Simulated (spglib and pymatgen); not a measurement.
**Ba$_{4}$Li(BiO$_{4}$)$_{3}$ in Im-3m**

Space group Im-3m (No. 229); a = 8.6376 Å, b = 8.6376 Å, c = 8.6376 Å, α = 90.00°, β = 90.00°, γ = 90.00°

| atom | site | symmetry | x | y | z |
|---|---|---|---|---|---|
| Ba | 8c | .-3m | 0.2500 | 0.2500 | 0.2500 |
| Li | 2a | m-3m | 0.0000 | 0.0000 | 0.0000 |
| Bi | 6b | 4/mm.m | 0.0000 | 0.0000 | 0.5000 |
| O | 12e | 4m.m | 0.0000 | 0.0000 | 0.2611 |
| O | 12d | -4m.2 | 0.0000 | 0.2500 | 0.5000 |

Q: List all atoms of the conventional cell.

A: 40 atoms, in fractional coordinates:

```tsv
atom	x	y	z
Ba	0.2500	0.2500	0.2500
Ba	0.2500	0.2500	0.7500
Ba	0.2500	0.7500	0.2500
Ba	0.2500	0.7500	0.7500
Ba	0.7500	0.2500	0.2500
Ba	0.7500	0.2500	0.7500
Ba	0.7500	0.7500	0.2500
Ba	0.7500	0.7500	0.7500
Li	0.0000	0.0000	0.0000
Li	0.5000	0.5000	0.5000
Bi	0.0000	0.0000	0.5000
Bi	0.0000	0.5000	0.0000
Bi	0.0000	0.5000	0.5000
Bi	0.5000	0.0000	0.0000
Bi	0.5000	0.0000	0.5000
Bi	0.5000	0.5000	0.0000
O	0.0000	0.0000	0.2611
O	0.0000	0.0000	0.7389
O	0.0000	0.2611	0.0000
O	0.0000	0.7389	0.0000
O	0.2389	0.5000	0.5000
O	0.2611	0.0000	0.0000
O	0.5000	0.2389	0.5000
O	0.5000	0.5000	0.2389
O	0.5000	0.5000	0.7611
O	0.5000	0.7611	0.5000
O	0.7389	0.0000	0.0000
O	0.7611	0.5000	0.5000
O	0.0000	0.2500	0.5000
O	0.0000	0.5000	0.2500
O	0.0000	0.5000	0.7500
O	0.0000	0.7500	0.5000
O	0.2500	0.0000	0.5000
O	0.2500	0.5000	0.0000
O	0.5000	0.0000	0.2500
O	0.5000	0.0000	0.7500
O	0.5000	0.2500	0.0000
O	0.5000	0.7500	0.0000
O	0.7500	0.0000	0.5000
O	0.7500	0.5000	0.0000
```

Structure: Materials Project mp-1214461, relaxed with DFT. Worked out with spglib and pymatgen to 0.01 Å.
